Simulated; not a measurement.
# Zr2C(OH)2 MXene monolayer in a perpendicular field, part 3 of 3

Wanted: the out-of-plane response of the Zr2C(OH)2 MXene monolayer. A positive field points along +c.

Plane-wave DFT, PBE-D3(BJ), built-in PAW (set soft_1); PAW set soft_1 (the session's first sound run).

So far. Step 8 (Atoms held, field 0.3 V/Å): The dipole is 0.213 e·Å.

## Step 9: Response, atoms held

This step: plane-wave DFT, PBE-D3(BJ), built-in PAW (set soft_1); response to a field along the normal, atoms held; PAW set soft_1.

The dipoles give the slope, and the difference of two potentials shows where the field is screened.

Numbers from this step:

```yaml
equivalent_conductor_thickness_p_eps_0ae: 13.65 Å
distance_between_the_outer_atoms: 7.152 Å
```

The dipole of the cell by applied field:

```tsv
applied field (V/Å)	dipole of the cell (e·Å)
-0.050	-0.0354
0.000	-5.0e-6
0.050	0.0354
0.100	0.0708
0.200	0.142
0.300	0.213
```

Local field over the applied field, running mean. From the potentials at -0.05 and 0.05 V/Å; running mean over 2.5 Å. Table of local field over applied field by z:

z (Å), local field over applied field and a bar from the least value:
```
      4.5      0.904 #############################
      5.0      0.846 ############################
      5.5      0.759 #########################
      6.0      0.640 ######################
      6.5      0.487 ##################
      7.0      0.309 #############
      7.5      0.127 ########
      8.0     -0.024 ####
      8.5     -0.124 #
      9.0     -0.174 
      9.5     -0.179 
     10.0     -0.156 #
     10.5     -0.118 ##
     11.0     -0.084 ###
     11.5     -0.055 ###
     12.0     -0.031 ####
     12.5     -0.013 ####
     13.0     -0.023 ####
     13.5     -0.048 ####
     14.0     -0.074 ###
     14.5     -0.107 ##
     15.0     -0.144 #
     15.5     -0.175 
     16.0     -0.179 
     16.5     -0.145 #
     17.0     -0.060 ###
     17.5      0.076 #######
     18.0      0.253 ############
     18.5      0.435 #################
     19.0      0.597 #####################
     19.5      0.727 ########################
     20.0      0.823 ###########################
     20.5      0.889 #############################
     21.0      0.933 ##############################
```

The induced electron density oscillates, so the rows of the table below give means over windows of 0.5 Å about each position, cut where the curve ends. Its maxima inside the range that stand out by 2 % of the span (Å: e/Å³ per V/Å): 7.41: 0.00242, 9.64: 1.6e-4, 10.48: 4.5e-4, 13.83: 0.00112, 15.09: 0.00107, 16.07: 0.00101. Its minima: 9.08: -0.00101, 10.06: -0.00107, 11.32: -0.00112, 14.67: -4.5e-4, 15.51: -1.6e-4, 17.75: -0.00242.

Electrons, planar mean, per unit field. Induced electron density against z; means over each step:

z (Å), induced electron density (e/Å³ per V/Å) and a bar from the least value:
```
      4.5    0.00043 ##################
      5.0    0.00069 ###################
      5.5    0.00104 ######################
      6.0    0.00151 ########################
      6.5    0.00199 ###########################
      7.0    0.00233 ##############################
      7.5    0.00239 ##############################
      8.0    0.00204 ############################
      8.5    0.00085 ####################
      9.0   -0.00071 ##########
      9.5   -0.00030 #############
     10.0   -0.00064 ###########
     10.5    0.00024 #################
     11.0   -0.00052 ############
     11.5   -0.00079 ##########
     12.0   -0.00018 ##############
     12.5   -0.00002 ###############
     13.0    0.00013 ################
     13.5    0.00055 ##################
     14.0    0.00081 ####################
     14.5   -0.00019 ##############
     15.0    0.00049 ##################
     15.5    0.00021 ################
     16.0    0.00082 ####################
     16.5   -0.00032 #############
     17.0   -0.00179 ####
     17.5   -0.00233 
     18.0   -0.00238 
     18.5   -0.00212 ##
     19.0   -0.00166 #####
     19.5   -0.00117 ########
     20.0   -0.00078 ##########
     20.5   -0.00050 ############
     21.0   -0.00034 #############
```

By hand: between -0.05 and 0.05 V/Å the dipole changes by 0.07084 e·Å, a slope of 0.7084 e·Å²/V. A perfect conductor of thickness t has p = ε₀AEt, so t = 180.95 × 0.7084 / 9.383 = 13.66 Å (e/ε₀ = 180.95 V·Å, A in Å²).

The induced dipole is that of a conductor 13.65 Å thick.

## Step 10: With spin-orbit coupling, k-mesh 12×12×1

This step: plane-wave DFT, PBE, fully relativistic PAW with spin-orbit coupling; PAW set soft_1.

Heavy atoms split their bands by spin-orbit coupling, so this run uses fully relativistic files and two-component states.

Input file input.yaml:

```yaml
crystal:
  lattice:
    - [3.2915179069, 0.0, 0.0]
    - [-1.6457589534, 2.8505381244, 0.0]
    - [0.0, 0.0, 25.1522506998]
  atoms:
    - { symbol: H, position: [0.3333333333, 0.6666666667, 0.3578208609] }
    - { symbol: O, position: [0.3333333333, 0.6666666667, 0.3965114925] }
    - { symbol: Zr, position: [0.6666666667, 0.3333333333, 0.4506539504] }
    - { symbol: C, position: [0.0, 0.0, 0.5] }
    - { symbol: Zr, position: [0.3333333333, 0.6666666667, 0.5493460496] }
    - { symbol: O, position: [0.6666666667, 0.3333333333, 0.6034885075] }
    - { symbol: H, position: [0.6666666667, 0.3333333333, 0.6421791391] }
kpoints:
  mp_grid: { grid: [12, 12, 1] }
  band_path:
    path: [[0, 0, 0], [0.5, 0, 0], [0.33333333, 0.33333333, 0], [0, 0, 0]]
    npoints: 16
hamiltonian:
  xc: pbe
  pseudopotentials: { kind: paw_fr, paw: { folder: soft_1 } }
magnetization:
  noncollinear: true
  spin_orbit: true
scf:
  occupations: { method: fermi_dirac, width: 0.05 }
  convergence: { dr2_threshold: 1.0e-09 }
efield:
  axis: 3
  dipole_correction: true
  ramp_position: 0.97
  ramp_width: 0.06
  amplitude: 0
output:
  write_potential: true
  write_density: true
  volumetric_format: npy
```

Started as:

```sh
$ dft run input.yaml --threads 4 --pin off --max-ram 6144MiB --backend cpu --events-out ev --progress --plain --runs-dir out
```

Numbers of over 12 decimals in the logs are rounded to 6 here.

Output:

```text
[...]
non-collinear run that drives no moment, with spin-orbit: no starting moment large enough to seed its density (crystal.atoms[].spin), no starting occupations that ask for one, no magnetisation constraint and no magnetic field, so the semilocal B_xc is pinned to zero
Crystal: 7 atoms, lattice volume = 235.993 Å³
Basis set: ecut = 420 eV, 4681 PW (Γ)
Bands: 56, of which v1, the nominal top of the filled ones, is band 42 counted from 1 (41 counted from 0)
Symmetry: 6 space group operations + 6 with time reversal
k-points: 19 of 144 (time reversal used)
Projection manifold: j_resolved (fully-relativistic pseudo-atomic orbitals)
[...]
SCF iter   1: F=—  HF=-9799.944479 eV  |F-HF|=—  |Δ(HF+E_count)|=         —  Δρ=8.47e-2  dr2=2.93e1  dr2_m=0.00e0 (ungated)  ethr=3.10e-3  |M|=0.00e0 ∫|m|=0.00e0 μB  |m|>n=0.0e0 m-floor=0.0e0 τ_xc=0.0e0  β_m=1.00  p=0.000 e·Å  D=4.27e-15 V/Å  ΔV_dip=-0.00 eV  dr2_dipole=1.12e-7  V_vac-E_F(+/−)=7.62/7.62 eV  ⟨swp⟩=8.9  Hψ=6210  notcnv=0  defer=28
[...]
spin=Noncollinear: LDOS preconditioning applied to the charge; magnetization (m_x, m_y, m_z) channels mix plain (no charge-response kernel on spin).
SCF iter   2: F=—  HF=-9848.776776 eV  |F-HF|=—  |Δ(HF+E_count)|=    4.88e1  Δρ=1.98e-1  dr2=1.92e3  dr2_m=0.00e0 (ungated)  ethr=3.10e-3  |M|=0.00e0 ∫|m|=0.00e0 μB  |m|>n=0.0e0 m-floor=0.0e0 τ_xc=0.0e0  β_m=0.23  p=0.000 e·Å  D=4.61e-5 V/Å  ΔV_dip=-0.00 eV  dr2_dipole=7.30e-5  V_vac-E_F(+/−)=-4.03/-4.03 eV  ⟨swp⟩=22.0  Hψ=18852  notcnv=0  defer=106  recentre
[...]
SCF iter  22: F=-9792.050043 eV  HF=-9792.050043 eV  |F-HF|=4.89e-10  |Δ(HF+E_count)|=   1.20e-9  Δρ=2.79e-7  dr2=5.65e-10  dr2_m=0.00e0 (ungated)  ethr=2.38e-12  |M|=0.00e0 ∫|m|=0.00e0 μB  |m|>n=0.0e0 m-floor=0.0e0 τ_xc=0.0e0  p=0.000 e·Å  D=5.16e-6 V/Å  ΔV_dip=-0.00 eV  dr2_dipole=1.84e-10  V_vac-E_F(+/−)=2.07/2.07 eV  ⟨swp⟩=19.8  Hψ=6924  notcnv=0
SCF 1 converged in 22 iterations: F = -9792.050043 eV  dr2 = 5.65e-10
[...]
SCF converged after 22 iterations
Magnetization: |M| = 0.0000 μB,  M = (+0.0000, +0.0000, +0.0000) μB
Absolute magnetization: 0.0000 μB (∫|m|)
  site 0: m = (+0.0000, +0.0000, +0.0000) μB, |m| = 0.0000 μB  (R = 0.40 Å)
  site 1: m = (+0.0000, +0.0000, +0.0000) μB, |m| = 0.0000 μB  (R = 0.40 Å)
  site 2: m = (+0.0000, +0.0000, +0.0000) μB, |m| = 0.0000 μB  (R = 0.94 Å)
  site 3: m = (+0.0000, +0.0000, +0.0000) μB, |m| = 0.0000 μB  (R = 0.94 Å)
  site 4: m = (+0.0000, +0.0000, +0.0000) μB, |m| = 0.0000 μB  (R = 0.94 Å)
  site 5: m = (+0.0000, +0.0000, +0.0000) μB, |m| = 0.0000 μB  (R = 0.40 Å)
  site 6: m = (+0.0000, +0.0000, +0.0000) μB, |m| = 0.0000 μB  (R = 0.40 Å)
Free energy (F): -9792.050043 eV
[...]
Internal energy: -9792.027069 eV  (E = F + TS)
E sigma→0 (E₀):  -9792.038556 eV
Entropy (-TS):   -0.022974 eV (-3.282 meV/atom)
Fermi energy:    2.540950 eV
Dipole field:    D = -0.000012 V/Å  (p = -0.000015 e·Å, saw-weighted, corrected)
Work function:   Φ+ = 2.0658 eV   Φ− = 2.0655 eV
[...]
--- Band table (eV; the first three rows and the last of 19) ---
  k-point 0: bands = [... 38 lower, -0.1648, -0.1648, 2.3382, 2.3382, 2.4735, 2.4735, 2.7615, 2.7615, ... 10 higher]
  k-point 1: bands = [... 38 lower, -0.2225, -0.2225, 2.4445, 2.4445, 2.5435, 2.5435, 2.5586, 2.5586, ... 10 higher]
  k-point 2: bands = [... 38 lower, -0.3178, -0.3178, 1.9339, 1.9339, 2.7804, 2.7804, 2.8171, 2.8171, ... 10 higher]
  k-point 18: bands = [... 38 lower, -0.7511, -0.7511, 3.3427, 3.3427, 3.7188, 3.7188, 3.7649, 3.7649, ... 10 higher]
```

It took 66 s on 4 threads of Arm Neoverse V2, shared host; peak memory 1.5 GiB; 4.3 min of CPU time.

Numbers from this step:

```
energy at zero smearing   : -9792.0386 eV
work function, upper face : 2.066 eV
dipole along the normal   : -1.52e-5 e·Å
```

The electronic bands at the labelled points (eV, zero at the Fermi level):

```tsv
point	band 41	band 42	band 43	band 44	band 45	band 46	band 47	band 48
Γ	-0.20	-0.20	-0.07	-0.07	0.22	0.22	0.27	0.27
halfway	-1.24	-1.24	0.71	0.71	0.81	0.81	1.41	1.41
M	-2.22	-2.22	2.12	2.12	3.09	3.09	3.27	3.27
halfway	-0.97	-0.97	1.98	1.98	2.37	2.37	2.52	2.52
K	0.80	0.80	1.18	1.18	1.22	1.22	2.92	2.92
halfway	-0.55	-0.55	0.03	0.03	1.14	1.14	1.29	1.29
Γ	-0.20	-0.20	-0.07	-0.07	0.22	0.22	0.27	0.27
```

The work function of the upper face is 2.07 eV.

## Step 11: With spin-orbit coupling, k-mesh 12×12×1, field 0.1 V/Å

The same in a field along the normal.

input.yaml, as its differences from that of step 10:

```diff
@@ -15,5 +15,3 @@
   mp_grid: { grid: [12, 12, 1] }
-  band_path:
-    path: [[0, 0, 0], [0.5, 0, 0], [0.33333333, 0.33333333, 0], [0, 0, 0]]
-    npoints: 16
+  band_path: { path: [[0, 0, 0], [0.12, 0, 0]], npoints: 24 }
 hamiltonian:
@@ -30,5 +28,5 @@
   dipole_correction: true
-  ramp_position: 0.97
-  ramp_width: 0.06
-  amplitude: 0
+  ramp_position: 0.9209
+  ramp_width: 0.1582
+  amplitude: 0.1
 output:
```

Output:

```text
[...]
Crystal: 7 atoms, lattice volume = 235.993 Å³
Basis set: ecut = 420 eV, 4681 PW (Γ)
Bands: 56, of which v1, the nominal top of the filled ones, is band 42 counted from 1 (41 counted from 0)
Symmetry: 6 space group operations + 6 with time reversal
k-points: 19 of 144 (time reversal used)
[...]
k-point 1: bands = [... 38 lower, -0.2279, -0.2278, 2.4363, 2.4375, 2.5330, 2.5392, 2.5557, 2.5608, ... 10 higher]
  k-point 2: bands = [... 38 lower, -0.3230, -0.3230, 1.9286, 1.9287, 2.7690, 2.7725, 2.8145, 2.8189, ... 10 higher]
  k-point 18: bands = [... 38 lower, -0.7563, -0.7563, 3.3373, 3.3373, 3.7117, 3.7153, 3.7579, 3.7613, ... 10 higher]
[key lines of the parts left out:]
SCF converged after 32 iterations
Magnetization: |M| = 0.0000 μB,  M = (+0.0000, +0.0000, +0.0000) μB
Free energy (F): -9792.053580 eV
Fermi energy:    2.535858 eV
Dipole field:    D = 0.054266 V/Å  (p = 0.070773 e·Å, saw-weighted, corrected)
```

The job ended after 67 s (4 threads; peak memory 1.5 GiB).

This step gave:

| Item | Value |
| --- | --- |
| energy at zero smearing | -9792.0421 eV |
| dipole along the normal | 0.07077 e·Å |

The dipole is 0.0708 e·Å.

## Step 12: A changed input

This step: plane-wave DFT, PBE-D3(BJ), built-in PAW.

An input spoilt on purpose, to show how the run answers: it repeats the earlier run at 0.05 V/Å with kpoints.mp_grid.kspacing to 0.3, and scf.max_iter set to 100.

input.yaml, the sections that differ from step 11:

```yaml
kpoints:
  mp_grid: { grid: [18, 18, 1], kspacing: 0.3 }
  band_path:
    path: [[0, 0, 0], [0.5, 0, 0], [0.33333333, 0.33333333, 0], [0, 0, 0]]
    npoints: 16
hamiltonian:
  xc: pbe
  dispersion: d3bj
  pseudopotentials: { kind: paw, paw: { folder: soft_1 } }
scf:
  occupations: { method: fermi_dirac, width: 0.05 }
  convergence: { dr2_threshold: 1.0e-10 }
  max_iter: 100
efield:
  axis: 3
  dipole_correction: true
  ramp_position: 0.97
  ramp_width: 0.06
  amplitude: 0.05
# crystal, output: as in step 11
# magnetization: removed
```

Output:

```text
Error: invalid value for `kpoints.mp_grid.kspacing`: mutually exclusive with `grid` — set one or the other
```

The job ended after 0.04 s (4 threads; peak memory 0.06 GiB).

The run ended with an error.

The program's message: “Error: invalid value for `kpoints.mp_grid.kspacing`: mutually exclusive with `grid` — set one or the other”

The fault put into the input: a mesh and a spacing both set.

## Step 13: A changed input

An input spoilt on purpose, to show how the run answers: it repeats the earlier run at 0.05 V/Å with kpoints.mp_grid.kspacing to 0.3, and scf.max_iter set to 60.

input.yaml, as its differences from that of step 12:

```diff
@@ -25,3 +25,3 @@
   convergence: { dr2_threshold: 1.0e-10 }
-  max_iter: 100
+  max_iter: 60
 efield:
```

Output:

```text
Error: invalid value for `kpoints.mp_grid.kspacing`: mutually exclusive with `grid` — set one or the other
```

Run time: 0.04 s. Hardware: 4 threads; peak memory 0.061 GiB.

The run ended with an error.

The program's message: “Error: invalid value for `kpoints.mp_grid.kspacing`: mutually exclusive with `grid` — set one or the other”

The fault put into the input: a mesh and a spacing both set.

## Step 14: Outcome

| Quantity | Value |
| --- | --- |
| gap without field | none |
| work function, upper face | 2.06 eV |
| equivalent conductor thickness, atoms held | 13.7 Å |

The induced dipole equals that of a perfect conductor 13.65 Å thick, while the outer atoms lie 7.15 Å apart. There is no gap over 0.03 eV, with or without the field. The main runs have no spin polarisation; a magnetic state could lie lower and would change these results. The field series itself is without spin-orbit coupling. In 5 runs of the series (0.1 V/Å, 0.2 V/Å, 0.3 V/Å and response) the program warns that electrons reach the sawtooth's ramp, which makes dipole and work function less sure. The MXene's terminations sit over the metal atoms of its far layer; the site over carbon or nitrogen, which some compounds prefer, was not run.

[Logs are printed without paths, hosts, clocks, repeated set-up lines and the standing remarks that a program may print on its own settings, such as how far it seeks lower states.]

[Hosts, paths, dates, database ids (printed as entryN), source tags and the programs' standing remarks are cut or masked in the printed files.]

[Maps of the electrostatic potential energy from the program leave out the sawtooth potential of an applied field or a dipole correction, so their vacuum need not be flat; planar profiles and work functions include it.]
